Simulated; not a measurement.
# Worked example: self-consistent single point of Bi2Te3 (P1, 5 atoms in the cell) in the unnamed code

Method: LDA (PW92), PAW files made with PBE (plane waves; the unnamed code).

Input:

Input for the unnamed code:
```yaml
crystal:
  lattice:
    - [2.209065, 1.275404, 10.752433]
    - [-2.209065, 1.275404, 10.752433]
    - [0.000000, -2.550809, 10.752433]
  atoms:
    - { symbol: Bi, position: [0.605972, 0.601286, 0.601100] }
    - { symbol: Bi, position: [0.399062, 0.400129, 0.390413] }
    - { symbol: Te, position: [0.771039, 0.789859, 0.788035] }
    - { symbol: Te, position: [0.218573, 0.213034, 0.221431] }
    - { symbol: Te, position: [0.005353, -0.004309, -0.000980] }
kpoints:
  mp_grid: { grid: [4, 4, 4] }
hamiltonian:
  xc: lda
  pseudopotentials: { paw: { folder: ./paw }, kind: paw }
scf:
  occupations: { method: gaussian, width: 0.01 }
output:
  forces: true
  eigenvalues: true
  stress: true
```

Output (repeated stretches shortened):

```
WARN basis.ecutwfc = 420 eV, the default
WARN dft: RAYON_NUM_THREADS=1 ignored (pool sized by the plan → 1); use --threads N
basis.fft_grid_basis auto: the FFT boxes are laid along the combinations [[1, 0, -1], [0, 1, -1], [0, 0, 1]] of the cell's own vectors, 4.418, 4.418 and 11.051 …
Pseudopotentials: kind: paw
Pseudopotential: Bi, paw, valence charge 15
Pseudopotential: Te, paw, valence charge 16
Crystal: 5 atoms, lattice volume = 181.767 Å³
Basis set: ecut = 420 eV, 3581 PW (Γ), FFT grids on a1−a3, a2−a3, a3
Bands: 47, of which v1, the nominal top of the filled ones, is band 39 counted from 1 (38 counted from 0)
Symmetry: 1 space group operations
Space group: P1 (ITA 1), of the structure as read, at distance tolerance 5.7e-5 Å
k-points: 36 of 64 (time reversal used)
PAW frozen core: Bi, regenerated for the run's functional, and the local potential with it
PAW frozen core: Te, regenerated for the run's functional, and the local potential with it
Initial density: superposition of atomic densities (chi_scale 0.1, normalization cell, long waves kept (reshape's long-wave potential 0.07 eV rms))
Initial wavefunctions: pseudopotential atomic-orbital guess
Eigensolver: davidson
Functional: x = slater, c = lda
SCF iter   1: F=—  HF=-44658.619038 eV  |F-HF|=—  |Δ(HF+E_count)|=         —  Δρ=1.55e-2  dr2=7.80e-1  ethr=3.10e-3  ⟨swp⟩=9.6  Hψ=7642  notcnv=0
all-band conjugate gradients solve this SCF's bands
preconditioner: auto → Resta (q_TF=auto, 2.369 Å⁻¹)
SCF iter   2: F=—  HF=-44658.445479 eV  |F-HF|=—  |Δ(HF+E_count)|=   1.74e-1  Δρ=7.88e-3  dr2=1.53e-1  ethr=1.00e-3  ⟨swp⟩=3.0  Hψ=2376  notcnv=0  defer=58
SCF iter   3: F=—  HF=-44658.410881 eV  |F-HF|=—  |Δ(HF+E_count)|=   3.46e-2  Δρ=1.77e-3  dr2=8.08e-3  ethr=1.96e-4  ⟨swp⟩=3.0  Hψ=2389  notcnv=0  defer=58
SCF iter   4: F=—  HF=-44658.411155 eV  |F-HF|=—  |Δ(HF+E_count)|=   2.74e-4  Δρ=7.97e-4  dr2=8.05e-3  ethr=1.04e-5  ⟨swp⟩=3.1  Hψ=2887  notcnv=0  defer=58
SCF iter   5: F=—  HF=-44658.410427 eV  |F-HF|=—  |Δ(HF+E_count)|=   7.28e-4  Δρ=2.01e-4  dr2=2.03e-4  ethr=1.03e-5  ⟨swp⟩=3.0  Hψ=2158  notcnv=0  defer=58
SCF iter   6: F=—  HF=-44658.410431 eV  |F-HF|=—  |Δ(HF+E_count)|=   4.39e-6  Δρ=6.92e-5  dr2=2.28e-5  ethr=2.61e-7  ⟨swp⟩=2.1  Hψ=1948  notcnv=0  defer=58
SCF iter   7: F=—  HF=-44658.410559 eV  |F-HF|=—  |Δ(HF+E_count)|=   1.28e-4  Δρ=3.06e-5  dr2=7.14e-6  ethr=2.92e-8  ⟨swp⟩=2.0  Hψ=1954  notcnv=0  defer=58
SCF iter   8: F=—  HF=-44658.410559 eV  |F-HF|=—  |Δ(HF+E_count)|=   1.39e-7  Δρ=7.82e-6  dr2=1.73e-7  ethr=9.15e-9  ⟨swp⟩=2.0  Hψ=1782  notcnv=0  defer=58
SCF iter   9: F=-44658.410559 eV  HF=-44658.410559 eV  |F-HF|=5.57e-9  |Δ(HF+E_count)|=   8.37e-8  Δρ=2.19e-6  dr2=1.61e-8  ethr=1.28e-10  ⟨swp⟩=13.1  Hψ=7906  notcnv=0
SCF 1 converged in 9 iterations: F = -44658.410559 eV  dr2 = 1.61e-8
SCF converged after 9 iterations
Free energy (F): -44658.410559 eV
Harris-Foulkes:  -44658.410559 eV  (|F-HF|=5.57e-9)
Internal energy: -44658.410559 eV  (E = F + TS)
E sigma→0 (E₀):  -44658.410559 eV
Fermi energy:    7.883540 eV
--- Per-component energies (eV) ---
  E_band       = -1084.906942
  E_kinetic    = 1024.286615
  E_local      = -8277.766234  (includes V_loc(G=0)·N_el)
  E_nonlocal   = 1040.048747
  E_hartree    = 3742.435844
  E_xc         = -667.558298
  E_vxc        = -570.588037  (∫ρ·V_xc dr)
  E_paw        = -34257.736737  (= ΣΔE_a)
  E_vpaw       = -1785.758117  (= ΣTr[D̂ρ^β])
  E_aug_tail   = 0.000638  (compensation charges beyond the density's cutoff)
  E_ewald      = -7264.147418
  E_core_change = 2.026284  (= ΣΔE_core)
  E_smearing   = -0.000000  (= −TS)
  E_closure    = 0.000000  (closes the sum)
  Σ components = -44658.410559   (vs F -44658.410559, Δ=0.00e0)
--- Forces (eV/Å), atoms counted from 1 ---
  atom   1  Bi     0.02660302    -0.01395694     0.22921970
  atom   2  Bi    -0.06569075    -0.07718492    -0.03407303
  atom   3  Te     0.14210471     0.09728368    -0.11913182
  atom   4  Te    -0.01292037     0.04044908    -0.05594142
  atom   5  Te    -0.09009682    -0.04659148    -0.02007207
  max |Σ_I F_I| component: 1.35e-6 eV/Å
--- Stress (GPa, compression-positive) ---
       -2.436799      -0.151928       0.329727
       -0.151928      -2.377194       0.069608
        0.329727       0.069608      -2.526844
  P = ⅓ Tr σ = -2.4469 GPa (-24.469 kbar)
  The stress holds the Pulay correction. Without it, at fixed plane waves, as pw.x and ABINIT print it: P = -2.4749 GPa
--- Band table (eV; the first three rows and the last of 36) ---
  k-point 0: bands = ["-28.5823", "-28.5814", "-28.5651", "-28.5612", "-28.5544", "-28.5062", "-28.5026", "-28.4962", "-28.4883", "-28.4852", "-28.3591", "-28.3504", "-28.3472", "-28.3062", "-28.3058", "-15.1276", "-15.1263", "-15.1161", "-15.1118", [...]
  k-point 1: bands = ["-28.5818", "-28.5814", "-28.5651", "-28.5613", "-28.5541", "-28.5061", "-28.5021", "-28.4962", "-28.4883", "-28.4850", "-28.3588", "-28.3504", "-28.3473", "-28.3061", "-28.3053", "-15.1316", "-15.1244", "-15.1147", "-15.1112", [...]
  k-point 2: bands = ["-28.5815", "-28.5812", "-28.5651", "-28.5615", "-28.5538", "-28.5061", "-28.5016", "-28.4962", "-28.4884", "-28.4849", "-28.3586", "-28.3505", "-28.3475", "-28.3060", "-28.3047", "-15.1374", "-15.1231", "-15.1165", "-15.1070", [...]
  k-point 35: bands = ["-28.5823", "-28.5814", "-28.5651", "-28.5612", "-28.5544", "-28.5062", "-28.5026", "-28.4962", "-28.4883", "-28.4852", "-28.3591", "-28.3504", "-28.3472", "-28.3062", "-28.3058", "-15.1276", "-15.1263", "-15.1161", [...]
```

The run converged in 9 iterations.

The starting cell comes from a database of computed structures (which also holds hypothetical and non-ambient phases and stackings), without a prior relaxation at this level. Its atoms were displaced at random from the sites of space group no. 166. Spin-orbit coupling is off. The unnamed code's pressure includes its estimate of the finite-basis (Pulay) stress.
